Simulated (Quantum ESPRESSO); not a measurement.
# Convergence study of the k-point mesh for RbMgF3 (P4mm, 5 atoms in the cell)

```
CELL_PARAMETERS angstrom
      4.03665     0.00000     0.00000
      0.00000     4.03665     0.00000
      0.00000     0.00000     4.03665
ATOMIC_POSITIONS crystal
  Rb 0.00000 0.00000 0.01239
  Mg 0.50000 0.50000 0.50000
  F  0.00000 0.50000 0.50000
  F  0.50000 0.00000 0.50000
  F  0.50000 0.50000 0.00000
```

Level of theory: PBEsol, GBRV 1.5 ultrasoft (PBESOL) pseudopotentials (plane waves; Quantum ESPRESSO).

Base settings: ecutwfc = 40 Ry; ecutrho = 200 Ry; occupations = fixed; potentials = {Rb: rb_pbesol_v1.uspp.F.UPF, Mg: mg_pbesol_v1.4.uspp.F.UPF, F: f_pbesol_v1.4.uspp.F.UPF}; K_POINTS = automatic 3 3 3 0 0 0; nbnd = 26; conv_thr = 1e-11 Ry; mixing_beta = 0.5.

The second cell is the first with its lattice scaled by 0.98.

Only quantities that move along the ladder and can be compared are tabulated.

The count of work is k-points × plane waves × bands × iterations; it is no time. Core times come from one kind of shared machine, to one figure; runs under 30 s give none.

The starting cell comes from a database of computed structures (which also holds hypothetical and non-ambient phases and stackings), without a prior relaxation at this level. Its lattice was rescaled by up to half a per cent. One atom was moved a little off its site on purpose.

```csv
K_POINTS,free energy less the last step's (meV/atom),energy of the compressed cell less the first (meV/atom),pressure (GPa),gap on the mesh (eV),count of work / last,core time / last (rough)
automatic 2 2 2 0 0 0,4.78,20.11,1.22,7.267,0.011,–
automatic 3 3 3 0 0 0,0.11,19.12,1.07,7.425,0.011,–
automatic 4 4 4 0 0 0,0.00,19.23,1.07,7.272,0.033,–
automatic 5 5 5 0 0 0,0.01,19.19,1.06,7.334,0.032,–
automatic 6 6 6 0 0 0,0.02,19.16,1.06,7.272,0.073,0.1
automatic 7 7 7 0 0 0,0.03,19.13,1.06,7.305,0.072,0.08
automatic 8 8 8 0 0 0,-0.02,19.22,1.07,7.272,0.14,0.2
automatic 9 9 9 0 0 0,0.00,19.17,1.06,7.292,0.14,0.1
automatic 10 10 10 0 0 0,0.00,19.17,1.06,7.272,0.23,0.2
automatic 11 11 11 0 0 0,0.00,19.17,1.06,7.286,0.23,0.2
automatic 12 12 12 0 0 0,0.00,19.18,1.06,7.272,0.36,0.2
automatic 13 13 13 0 0 0,0.00,19.18,1.06,7.282,0.35,0.4
automatic 14 14 14 0 0 0,0.00,19.18,1.06,7.272,0.52,0.4
automatic 16 16 16 0 0 0,0.00,19.18,1.06,7.272,0.74,0.5
automatic 18 18 18 0 0 0,0.00,19.18,1.06,7.272,1.0,1
```

Coarsest K_POINTS that holds the free energy within 2 meV/atom of the last step, with all finer ones: automatic 3 3 3 0 0 0, at 0.011 of the last step's count of work; the step before is off by 4.8 meV/atom.

Coarsest K_POINTS that holds the pressure within 0.05 GPa of the last step, with all finer ones: automatic 3 3 3 0 0 0, at 0.011 of the last step's count of work; the step before is off by 0.15 GPa.

The energy difference between the two cells stays within 1 meV/atom of the last step's from automatic 2 2 2 0 0 0 on, the total only from automatic 3 3 3 0 0 0 on: much of the error is common to both cells and cancels.

The gap on the mesh jumps up and down from mesh to mesh; it is no smooth measure of convergence.
